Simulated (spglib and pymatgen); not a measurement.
**NaEr(Pd₃O₄)₂: one structure**

An unreduced description of a crystal follows.

```
NaEr(Pd3O4)2
1.0
    7.73852    -0.15729     6.44679
    3.25170     6.56220    -3.74313
   -2.14915     4.76438    -2.55056
Er Na O Pd
1 1 8 6
Direct
  0.94541   0.69777   0.76147
  0.44541   0.69777   0.76147
  0.70563   0.17733   0.28191
  0.18519   0.69777   0.24103
  0.70563   0.69777   0.28191
  0.18519   0.21821   0.72059
  0.18519   0.69777   0.76147
  0.70563   0.17733   0.80235
  0.70563   0.69777   0.76147
  0.18519   0.21821   0.24103
  0.69447   0.94871   0.75959
  0.94541   0.19777   0.51241
  0.44541   0.44871   0.51053
  0.44541   0.94683   0.01241
  0.19635   0.44683   0.76335
  0.94541   0.19777   0.01053
```

Question: Reduce this cell to its standard setting and name the space group.

Answer: Cubic, point group m-3, Pearson symbol cP16; the primitive cell holds 16 atoms. Sites, in one of the equivalent choices of origin:

Space group Pm-3 (No. 200); a = 5.8158 Å, b = 5.8158 Å, c = 5.8158 Å, α = 90.00°, β = 90.00°, γ = 90.00°

| atom | site | symmetry | x | y | z |
|---|---|---|---|---|---|
| Na | 1b | m-3. | 0.5000 | 0.5000 | 0.5000 |
| Er | 1a | m-3. | 0.0000 | 0.0000 | 0.0000 |
| Pd | 6f | mm2.. | 0.0000 | 0.5000 | 0.2509 |
| O | 8i | .3. | 0.2398 | 0.2398 | 0.2398 |

Coordinates from mp-1210087 of the Materials Project (computed, not measured). Worked out with spglib and pymatgen to 0.01 Å.
